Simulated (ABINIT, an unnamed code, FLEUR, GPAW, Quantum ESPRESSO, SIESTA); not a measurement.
# Mo2N (P1, 3 atoms in the cell) computed with different codes at matched settings

Self-consistent single point.

```xyz
3
Lattice="1.4408 0.8318 5.0021 -1.4408 0.8318 5.0021 0.0000 -1.6637 5.0021" Properties=species:S:1:pos:R:3 pbc="T T T"
Mo    -0.0425    -0.0590     3.6362
Mo     0.0653     0.0211    11.3863
N     -0.0227     0.0379    -0.0162
```

All programs got the same cell, k-point mesh and kind of occupations (in the unnamed code's words: kpoints.mp_grid.grid = 7 7 7; scf.occupations.method = fermi_dirac; scf.occupations.width = 0.05 eV); potentials, basis and cutoffs are each program's usual ones.

```csv
code,model,pressure (GPa),largest force (eV/Å),cutoff
FLEUR,"PBEsol, all-electron FLAPW (FLEUR), scalar-relativistic valence",–,1.026,Kmax 4.5 1/bohr
GPAW,"PBEsol, GPAW PAW datasets PBEsol (made by gpaw-setup)",–,0.999,900 eV
SIESTA,"GGA PBEsol, numerical atomic orbitals DZP, PseudoDojo PBEsol standard norm-conserving potentials (rewritten from UPF to PSML)",-3.52,0.840,grid 400 Ry
Quantum ESPRESSO,"PBEsol, GBRV 1.5 ultrasoft (PBESOL) pseudopotentials",-7.09,0.988,40 Ry
unnamed code,"PBEsol, PAW files made with PBE",-6.71,0.989,420 eV
ABINIT,"PBEsol, norm-conserving pseudopotentials (PseudoDojo nc-sr-04 PBEsol standard)",-6.12,0.971,42 Ha
```

Size of the force on each atom (eV/Å): Sizes of forces hide their directions.

```tsv
code	Mo1	Mo2	N3
FLEUR	0.761	1.026	0.705
GPAW	0.745	0.999	0.703
SIESTA	0.681	0.840	0.763
Quantum ESPRESSO	0.734	0.988	0.706
unnamed code	0.735	0.989	0.709
ABINIT	0.724	0.971	0.720
```

A dash marks a value that a program does not give, or that is left out as unsure.

The spread over the programs that give each value: pressure within 3.57 GPa; largest force within 0.186 eV/Å.

The starting cell comes from a database of computed structures (which also holds hypothetical and non-ambient phases and stackings), without a prior relaxation at this level. Its atoms were displaced at random from the sites of space group no. 166. On the unnamed code's run: Spin polarisation is off; with an odd number of electrons in the cell that forces a metal, and a magnetic state may lie lower. In the base run, with a pressure of about -7 GPa the cell is away from its equilibrium volume at this level.

Why do the programs differ, and what cannot be compared?

Differences of this kind can come from the potentials, where these differ, and from what each basis and cutoff leave unconverged. The zero of total energies and Fermi levels follows the potentials and each program's conventions, so they are not compared here. SIESTA uses small atom-centred bases, whose incompleteness enters pressures, forces and empty levels differently from a plane-wave cutoff. FLEUR treats all electrons, but the usual bases taken here (sphere radii, linearisation, local orbitals, empty states) were not tested for convergence, so the values are no reference for the others. The unnamed code's pressure is given at a fixed set of plane waves, as the other plane-wave codes print theirs; with its correction for the finite basis it is -6.55 GPa. The pressure of GPAW is left out: its cutoff lies under the one at which its stress was checked. In the pressure, SIESTA (by 3.19) lies more than 1 GPa from the median of the plane-wave programs. In the force vectors, SIESTA (by 0.252) lies more than 0.08 eV/Å from the median of the plane-wave programs.

The unnamed code is a first-principles code.

Keys are those of the unnamed code.
